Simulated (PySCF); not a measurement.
PySCF input for TaBr₂, SMILES [Br][Ta][Br] (connectivity only; charge and spin as stated), neutral, multiplicity 4, TDA-PBE/def2-SVPD. Geometry optimised at B3LYP-D3(BJ)/def2-SVP. The spin state was assumed, not searched. The def2 effective core potentials stand for the cores of Ta; spin–orbit coupling is left out.

```python
import numpy as np
from pyscf import gto, scf, dft, tdscf

mol = gto.M(
    atom='''
    Ta    0.00000000    0.00000000    0.00000000
    Br    0.00000000    0.00000000   -2.46682353
    Br    0.00000000    0.00000000    2.46682353
    ''',
    basis='def2-SVPD',
    ecp={'Ta': 'def2-svp'},
    charge=0,
    spin=3,
    max_memory=1600,
    verbose=4,
)
mf = dft.UKS(mol, xc='pbe').density_fit(auxbasis='def2-universal-jkfit')
mf.grids.level = 3
mf.conv_tol = 1e-9
mf.max_cycle = 100
mf.kernel()
fine, coarse = mf.grids, dft.Grids(mol).set(level=1).build(with_non0tab=True)
for _ in range(3):  # follow internal instabilities
    mf.grids = coarse
    mo, _, stable, _ = mf.stability(return_status=True, nroots=4)
    mf.grids = fine
    if stable:
        break
    mf.kernel(mf.make_rdm1(mo, mf.mo_occ))
mf.grids = dft.Grids(mol).set(level=1).build(with_non0tab=True)  # coarser grid for the response kernel
td = tdscf.TDA(mf)
td.nstates = 10
td.conv_tol = 1e-4
td.positive_eig_threshold = 1e-6
td.kernel(x0=td.get_init_guess(mf, 15))
td.analyze(verbose=3)
```

It prints:

```
PySCF version 2.14.0

[INPUT] verbose = 4
[INPUT] num. atoms = 3
[INPUT] num. electrons = 83
[INPUT] charge = 0
[INPUT] spin (= nelec alpha-beta = 2S) = 3
[INPUT] symmetry False subgroup None
[INPUT] Mole.unit = angstrom
[INPUT] Symbol           X                Y                Z      unit          X                Y                Z       unit  Magmom
[INPUT]  1 Ta     0.000000000000   0.000000000000   0.000000000000 AA    0.000000000000   0.000000000000   0.000000000000 Bohr   0.0
[INPUT]  2 Br     0.000000000000   0.000000000000  -2.466823530000 AA    0.000000000000   0.000000000000  -4.661620869333 Bohr   0.0
[INPUT]  3 Br     0.000000000000   0.000000000000   2.466823530000 AA    0.000000000000   0.000000000000   4.661620869333 Bohr   0.0

nuclear repulsion = 326.603137122541
number of shells = 43
number of NR pGTOs = 226
number of NR cGTOs = 117
basis = def2-SVPD
ecp = {'Ta': 'def2-svp'}


[settings echo left out]
init E= -5189.3942842318
  alpha nocc = 43  HOMO = -0.464232226577416  LUMO = -0.409566015789777
  beta  nocc = 40  HOMO = -0.488037795453319  LUMO = -0.468761771098467

WARN: HOMO -0.464232226577416 >= LUMO -0.468761771098467

cycle= 1 E= -5199.35939764764  delta_E= -9.97  |g|= 2.52  |ddm|=  5.9
  alpha nocc = 43  HOMO = 0.00260041280577626  LUMO = 0.0620786682325019

WARN: beta  nocc = 40  HOMO 0.00970469024263448 >= LUMO 0.00970469024332903


WARN: HOMO 0.00970469024263448 >= LUMO 0.00970469024332903

cycle= 2 E= -5170.41821992981  delta_E= 28.9  |g|= 3.62  |ddm|= 8.38
  alpha nocc = 43  HOMO = -0.504378221615348  LUMO = -0.456365375131518
  beta  nocc = 40  HOMO = -0.528150163431448  LUMO = -0.509155533125305

WARN: HOMO -0.504378221615348 >= LUMO -0.509155533125305

cycle= 3 E= -5195.75352918146  delta_E= -25.3  |g|= 3.18  |ddm|= 8.89
  alpha nocc = 43  HOMO = -0.482468111231675  LUMO = -0.452620426019887
  beta  nocc = 40  HOMO = -0.549338848262256  LUMO = -0.503192740203626

WARN: HOMO -0.482468111231675 >= LUMO -0.503192740203626

cycle= 4 E= -5194.34570532635  delta_E= 1.41  |g|= 3.31  |ddm|= 0.676
  alpha nocc = 43  HOMO = -0.48348851487346  LUMO = -0.453378441048679
  beta  nocc = 40  HOMO = -0.543825653470092  LUMO = -0.504638643590453

WARN: HOMO -0.48348851487346 >= LUMO -0.504638643590453

cycle= 5 E= -5194.6260782688  delta_E= -0.28  |g|= 3.29  |ddm|= 0.13
  alpha nocc = 43  HOMO = -0.473166868120422  LUMO = -0.434022910369059
  beta  nocc = 40  HOMO = -0.50413815328023  LUMO = -0.499537154511427

WARN: HOMO -0.473166868120422 >= LUMO -0.499537154511427

cycle= 6 E= -5196.50029278926  delta_E= -1.87  |g|=  3.1  |ddm|= 0.767
  alpha nocc = 43  HOMO = -0.388479051431476  LUMO = -0.364519907507246
  beta  nocc = 40  HOMO = -0.425226376755062  LUMO = -0.391186234826999

WARN: HOMO -0.388479051431476 >= LUMO -0.391186234826999

cycle= 7 E= -5202.91482030895  delta_E= -6.41  |g|= 1.28  |ddm|= 2.97
  alpha nocc = 43  HOMO = -0.267927600463164  LUMO = -0.207020301637489
  beta  nocc = 40  HOMO = -0.285972857579179  LUMO = -0.273022107944867

WARN: HOMO -0.267927600463164 >= LUMO -0.273022107944867

cycle= 8 E= -5197.88385358834  delta_E= 5.03  |g|= 2.81  |ddm|= 2.85
  alpha nocc = 43  HOMO = -0.29999230226007  LUMO = -0.234362564619182
  beta  nocc = 40  HOMO = -0.298789293916275  LUMO = -0.275198980884581
  HOMO = -0.298789293916  LUMO = -0.275198980885  gap/eV = 0.64193
cycle= 9 E= -5202.75621320045  delta_E= -4.87  |g|= 1.39  |ddm|= 2.36
  alpha nocc = 43  HOMO = -0.319442337562179  LUMO = -0.233755441010961
  beta  nocc = 40  HOMO = -0.319310300376842  LUMO = -0.26331469023896
  HOMO = -0.319310300377  LUMO = -0.263314690239  gap/eV = 1.52372
cycle= 10 E= -5203.28916409375  delta_E= -0.533  |g|= 1.05  |ddm|= 0.429
  alpha nocc = 43  HOMO = -0.128676858776191  LUMO = -0.0206529836608086
  beta  nocc = 40  HOMO = -0.294692275962864  LUMO = -0.083221073575435
  HOMO = -0.128676858776  LUMO = -0.0832210735754  gap/eV = 1.23691
cycle= 11 E= -5203.89509975311  delta_E= -0.606  |g|= 0.388  |ddm|= 1.61
  alpha nocc = 43  HOMO = -0.169697320446219  LUMO = -0.0751313893969876
  beta  nocc = 40  HOMO = -0.282194712669524  LUMO = -0.126735758353226
  HOMO = -0.169697320446  LUMO = -0.126735758353  gap/eV = 1.16904
cycle= 12 E= -5203.99893591086  delta_E= -0.104  |g|= 0.0586  |ddm|= 0.495
  alpha nocc = 43  HOMO = -0.180022949701146  LUMO = -0.0886719910405157
  beta  nocc = 40  HOMO = -0.288507782730226  LUMO = -0.135938921675013
  HOMO = -0.180022949701  LUMO = -0.135938921675  gap/eV = 1.19959
cycle= 13 E= -5203.99971539582  delta_E= -0.000779  |g|= 0.0291  |ddm|= 0.0962
  alpha nocc = 43  HOMO = -0.177381977539484  LUMO = -0.0862764450415332
  beta  nocc = 40  HOMO = -0.289146806036524  LUMO = -0.134223750689203
  HOMO = -0.177381977539  LUMO = -0.134223750689  gap/eV = 1.17440
cycle= 14 E= -5204.00020479857  delta_E= -0.000489  |g|= 0.0133  |ddm|= 0.0492
  alpha nocc = 43  HOMO = -0.17599847264392  LUMO = -0.0848907458637457
  beta  nocc = 40  HOMO = -0.289150649347116  LUMO = -0.13326472693179
  HOMO = -0.175998472644  LUMO = -0.133264726932  gap/eV = 1.16284
cycle= 15 E= -5204.00032405618  delta_E= -0.000119  |g|= 0.00192  |ddm|= 0.0218
  alpha nocc = 43  HOMO = -0.175949042925909  LUMO = -0.0848947472352356
  beta  nocc = 40  HOMO = -0.288790858609419  LUMO = -0.133276207742452
  HOMO = -0.175949042926  LUMO = -0.133276207742  gap/eV = 1.16119
cycle= 16 E= -5204.0003268109  delta_E= -2.75e-06  |g|= 0.000265  |ddm|= 0.00314
  alpha nocc = 43  HOMO = -0.175984768080873  LUMO = -0.084973605388887
  beta  nocc = 40  HOMO = -0.288823277717478  LUMO = -0.133340430505829
  HOMO = -0.175984768081  LUMO = -0.133340430506  gap/eV = 1.16041
cycle= 17 E= -5204.00032688322  delta_E= -7.23e-08  |g|= 9.12e-05  |ddm|= 0.000865
  alpha nocc = 43  HOMO = -0.175990750099419  LUMO = -0.0849838704792343
  beta  nocc = 40  HOMO = -0.288813100228743  LUMO = -0.133348071209736
  HOMO = -0.175990750099  LUMO = -0.13334807121  gap/eV = 1.16037
cycle= 18 E= -5204.00032688897  delta_E= -5.75e-09  |g|= 3.81e-05  |ddm|= 0.000179
  alpha nocc = 43  HOMO = -0.175991387887267  LUMO = -0.084984544624491
  beta  nocc = 40  HOMO = -0.28881105701335  LUMO = -0.133348584843959
  HOMO = -0.175991387887  LUMO = -0.133348584844  gap/eV = 1.16037
cycle= 19 E= -5204.00032688984  delta_E= -8.7e-10  |g|= 5.75e-06  |ddm|= 4.71e-05
  alpha nocc = 43  HOMO = -0.175989852331286  LUMO = -0.0849831328901786
  beta  nocc = 40  HOMO = -0.288811128475052  LUMO = -0.13334783677432
  HOMO = -0.175989852331  LUMO = -0.133347836774  gap/eV = 1.16035
Extra cycle  E= -5204.00032688984  delta_E= 9.09e-13  |g|= 7.22e-06  |ddm|= 1.58e-05
converged SCF energy = -5204.00032688984  <S^2> = 3.7702371  2S+1 = 4.0101058
tot grids = 23544
uhf_internal: lowest eigs of H = [0.1728449  0.23857765 0.27499307 0.27499977]
<class 'pyscf.df.df_jk.DFUKS'> wavefunction is stable in the internal stability analysis
tot grids = 23544
Overwritten attributes  positive_eig_threshold  of <class 'pyscf.tdscf.uks.TDA'>


******** <class 'pyscf.tdscf.uks.TDA'> for <class 'pyscf.df.df_jk.DFUKS'> ********
nstates = 10
deg_eia_thresh = 1.000e-03
wfnsym = None
conv_tol = 0.0001
eigh lindep = 1e-12
eigh level_shift = 0
eigh max_cycle = 100


Excitation energies (eV)
[0.63437341 0.63437341 1.03000772 1.03000773 1.85043726 1.85043733
 3.41942832 3.41942832 3.7113342  3.71133424]

** Excitation energies and oscillator strengths **
Excited State   1:      0.63437 eV   1954.44 nm  f=0.0000
Excited State   2:      0.63437 eV   1954.44 nm  f=0.0000
Excited State   3:      1.03001 eV   1203.72 nm  f=0.0000
Excited State   4:      1.03001 eV   1203.72 nm  f=0.0000
Excited State   5:      1.85044 eV    670.03 nm  f=0.0000
Excited State   6:      1.85044 eV    670.03 nm  f=0.0000
Excited State   7:      3.41943 eV    362.59 nm  f=0.0000
Excited State   8:      3.41943 eV    362.59 nm  f=0.0000
Excited State   9:      3.71133 eV    334.07 nm  f=0.0349
Excited State  10:      3.71133 eV    334.07 nm  f=0.0349
```

The calculation finished and met its thresholds.
